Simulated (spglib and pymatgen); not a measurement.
**MnAsPd in P-62m**

Space group P-62m (No. 189); a = 6.674 Å, b = 6.674 Å, c = 3.752 Å, α = 90.00°, β = 90.00°, γ = 120.00°

| atom | site | symmetry | x | y | z |
|---|---|---|---|---|---|
| Mn | 3g | m2m | 0.4079 | 0.4079 | 0.5000 |
| As | 2c | -6.. | 0.3333 | 0.6667 | 0.0000 |
| As | 1b | -62m | 0.0000 | 0.0000 | 0.5000 |
| Pd | 3f | m2m | 0.0000 | 0.2618 | 0.0000 |

The cell is strained by -2 % along [110]; perpendicular directions and fractional coordinates are kept.

### Question
Give the symmetry of the changed crystal and its independent sites.

### Answer
Orthorhombic, point group mm2 (order 4, from 12), Pearson symbol oS18. (No energy is implied.) Sites in one of the equivalent settings:

Space group Amm2 (No. 38); a = 3.7515 Å, b = 11.5601 Å, c = 6.5408 Å, α = β = γ = 90.00°

| atom | site | symmetry | x | y | z |
|---|---|---|---|---|---|
| Mn | 4e | m.. | 0.5000 | 0.2040 | 0.2040 |
| Mn | 2b | mm2 | 0.5000 | 0.5000 | 0.0921 |
| As | 4d | m.. | 0.0000 | 0.3333 | 0.0000 |
| As | 2b | mm2 | 0.5000 | 0.5000 | 0.5000 |
| Pd | 4d | m.. | 0.0000 | 0.3691 | 0.3691 |
| Pd | 2a | mm2 | 0.0000 | 0.0000 | 0.2618 |

Structure: Materials Project mp-1079035, relaxed with DFT. By spglib and pymatgen, symprec 0.01 Å.
